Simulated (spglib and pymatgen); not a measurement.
An unreduced description of a crystal follows.

```cif
data_Ca8N8Sn4
_chemical_formula_sum 'Ca8 N8 Sn4'
_space_group_name_H-M_alt 'P 1'
_space_group_IT_number 1
_cell_length_a 13.62075
_cell_length_b 13.62075
_cell_length_c 16.56335
_cell_angle_alpha 159.089
_cell_angle_beta 159.089
_cell_angle_gamma 21.707
loop_
_space_group_symop_operation_xyz
  'x, y, z'
loop_
_atom_site_label
_atom_site_type_symbol
_atom_site_fract_x
_atom_site_fract_y
_atom_site_fract_z
_atom_site_occupancy
Ca1 Ca 0.46428 0.82270 0.95079 1
Ca2 Ca 0.83268 0.19110 0.59593 1
Ca3 Ca 0.97163 0.33005 0.55721 1
Ca4 Ca 0.32533 0.68375 0.98951 1
Ca5 Ca 0.05023 0.40865 0.21441 1
Ca6 Ca 0.74102 0.09944 0.00427 1
Ca7 Ca 0.55594 0.91436 0.54245 1
Ca8 Ca 0.24673 0.60515 0.33231 1
N1 N 0.85070 0.20912 0.03724 1
N2 N 0.25437 0.61279 0.03041 1
N3 N 0.44626 0.80468 0.50948 1
N4 N 0.72738 0.08580 0.29060 1
N5 N 0.34491 0.70333 0.62095 1
N6 N 0.04259 0.40101 0.51631 1
N7 N 0.56958 0.92800 0.25612 1
N8 N 0.95205 0.31047 0.92577 1
Sn1 Sn 0.21999 0.57841 0.10195 1
Sn2 Sn 0.07697 0.43539 0.44477 1
Sn3 Sn 0.70583 0.06425 0.57363 1
Sn4 Sn 0.59113 0.94955 0.97309 1
```

Determine the space group and list the independent atoms.

Orthorhombic, point group mmm, Pearson symbol oS40; the primitive cell holds 20 atoms. Sites, in one of the equivalent choices of origin:

Space group Cmce (No. 64); a = 5.130 Å, b = 11.278 Å, c = 12.130 Å, α = β = γ = 90.00°

| atom | site | symmetry | x | y | z |
|---|---|---|---|---|---|
| Ca | 8f | m.. | 0.0000 | 0.4607 | 0.1376 |
| Ca | 8f | m.. | 0.0000 | 0.1384 | 0.0458 |
| Sn | 8f | m.. | 0.0000 | 0.2571 | 0.3144 |
| N | 8f | m.. | 0.0000 | 0.4383 | 0.3594 |
| N | 8f | m.. | 0.0000 | 0.1512 | 0.4547 |

Coordinates from mp-1029915 of the Materials Project (computed, not measured). (spglib and pymatgen; tolerance 0.01 Å.)
